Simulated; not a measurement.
Input and output of a self-consistent single point for the (001) slab of ZnS (cut from a parent of space group no. 186; 8 atoms in the cell) (unnamed code).

Computed with PBE (plane waves, PAW; the unnamed code).

The change in words: vacuum of 12 angstrom (first run: 16 Å). Reference geometry:
```
CELL_PARAMETERS angstrom
      3.80580     0.00000     0.00000
     -1.90290     3.29592     0.00000
      0.00000     0.00000    26.13840
ATOMIC_POSITIONS crystal
  Zn 0.33813 0.65227 0.45527
  Zn 0.66273 0.33099 0.33927
  Zn 0.35028 0.67278 0.69099
  Zn 0.66088 0.32149 0.57514
  S  0.33386 0.67325 0.30556
  S  0.68156 0.35064 0.42991
  S  0.32533 0.66442 0.54299
  S  0.64723 0.33416 0.66086
```

Reference input (self-consistent single point, DFT, PBE, plane waves, default PAW files): kpoints.mp_grid.grid = 7 7 1; hamiltonian.xc = pbe; hamiltonian.pseudopotentials = {kind: paw} (the program's default PAW files); scf.occupations.method = fermi_dirac; scf.occupations.width = 0.136 eV. This run's input differs from it in these lines:

Input for the unnamed code:
```diff
@@ -5,12 +5,12 @@
     - [-1.902900, 3.295919, 0.000000]
-    - [0.000000, 0.000000, 26.138400]
+    - [0.000000, 0.000000, 22.074602]
   atoms:
-    - { symbol: Zn, position_ang: [0.045662, 2.149822, 11.900082] }
-    - { symbol: Zn, position_ang: [1.892379, 1.090920, 8.867949] }
-    - { symbol: Zn, position_ang: [0.052868, 2.217412, 18.061425] }
-    - { symbol: Zn, position_ang: [1.903442, 1.059589, 15.033344] }
-    - { symbol: S, position_ang: [-0.010544, 2.218987, 7.986823] }
-    - { symbol: S, position_ang: [1.926623, 1.155691, 11.237160] }
-    - { symbol: S, position_ang: [-0.026174, 2.189871, 14.192811] }
-    - { symbol: S, position_ang: [1.827345, 1.101381, 17.273745] }
+    - { symbol: Zn, position_ang: [0.045662, 2.149822, 9.913262] }
+    - { symbol: Zn, position_ang: [1.892379, 1.090920, 6.881117] }
+    - { symbol: Zn, position_ang: [0.052868, 2.217412, 16.074593] }
+    - { symbol: Zn, position_ang: [1.903442, 1.059589, 13.046531] }
+    - { symbol: S, position_ang: [-0.010544, 2.218987, 6.000009] }
+    - { symbol: S, position_ang: [1.926623, 1.155691, 9.250340] }
+    - { symbol: S, position_ang: [-0.026174, 2.189871, 12.205997] }
+    - { symbol: S, position_ang: [1.827345, 1.101381, 15.286927] }
 kpoints:
```

Output, abridged:

```
SCF iter   1: F=—  HF=-16889.255441 eV  |F-HF|=—  |Δ(HF+E_count)|=         —  Δρ=8.34e-3  dr2=5.78e0  ethr=1.77e-3  ⟨swp⟩=11.0  Hψ=6266  notcnv=0
all-band conjugate gradients solve this SCF's bands
preconditioner: auto → Resta (q_TF=auto, 2.180 Å⁻¹)
SCF iter   2: F=—  HF=-16890.177282 eV  |F-HF|=—  |Δ(HF+E_count)|=   9.22e-1  Δρ=3.42e-2  dr2=8.75e1  ethr=1.77e-3  ⟨swp⟩=4.8  Hψ=1807  notcnv=0  defer=26  recentre
   [... lines left out ...]
SCF iter  11: F=—  HF=-16888.716904 eV  |F-HF|=—  |Δ(HF+E_count)|=   3.83e-5  Δρ=4.21e-5  dr2=5.69e-5  ethr=2.12e-6  ⟨swp⟩=1.0  Hψ=1097  notcnv=0  defer=22
SCF iter  12: F=—  HF=-16888.716981 eV  |F-HF|=—  |Δ(HF+E_count)|=   7.62e-5  Δρ=2.64e-5  dr2=5.47e-5  ethr=7.90e-8  ⟨swp⟩=1.2  Hψ=1122  notcnv=0  defer=22
SCF iter  13: F=—  HF=-16888.716979 eV  |F-HF|=—  |Δ(HF+E_count)|=   1.48e-6  Δρ=6.77e-6  dr2=1.87e-6  ethr=7.60e-8  ⟨swp⟩=1.0  Hψ=1098  notcnv=0  defer=22
SCF iter  14: F=-16888.716979 eV  HF=-16888.716979 eV  |F-HF|=5.04e-8  |Δ(HF+E_count)|=   1.16e-7  Δρ=1.68e-6  dr2=6.13e-8  ethr=1.39e-10  ⟨swp⟩=15.1  Hψ=6096  notcnv=0
SCF 1 converged in 14 iterations: F = -16888.716979 eV  dr2 = 6.13e-8
Free energy (F): -16888.716979 eV
Internal energy: -16888.542966 eV  (E = F + TS)
E sigma→0 (E₀):  -16888.629973 eV
Entropy (-TS):   -0.174013 eV (-21.752 meV/atom)
Fermi energy:    1.710902 eV
--- Forces (eV/Å), atoms counted from 1 ---
  atom   1  Zn    -0.21288291     0.65271200    -0.40559235
  atom   2  Zn     0.00099175     0.12921045    -0.71608879
  atom   3  Zn    -0.73004891     0.06153277    -0.25968515
  atom   4  Zn    -0.12468591     0.16026941    -1.36903739
  atom   5  S      0.01292560    -0.11413184     0.39418785
  atom   6  S      0.18394275    -0.69134576    -0.22261050
  atom   7  S      0.12487259    -0.13996554     1.13062994
  atom   8  S      0.74488430    -0.05828100     1.44818057
--- Stress (GPa, compression-positive) ---
        0.912047      -0.440440      -0.448562
       -0.440440       0.357823       0.439957
       -0.448562       0.439957       2.965321
  P = ⅓ Tr σ = 1.4117 GPa (14.117 kbar)
  The stress holds the Pulay correction. Without it, at fixed plane waves, as pw.x and ABINIT print it: P = 1.3745 GPa
```

The run converged in 14 iterations. Against the reference run the free energy falls by 2.2 meV/atom and the largest force goes from 1.615 to 1.630 eV/Å.

The starting cell comes from a database of computed structures (which also holds hypothetical and non-ambient phases and stackings), without a prior relaxation at this level. The slab is cut from that crystal, and its faces are unrelaxed. Its atoms were displaced at random. Spin polarisation is off, though cut faces can carry moments; the slab shows no gap. The two faces of this cut differ, and no dipole correction was used. Forces in this geometry exceed 1 eV/Å.

Cost on one core of a shared machine: roughly 40 s.
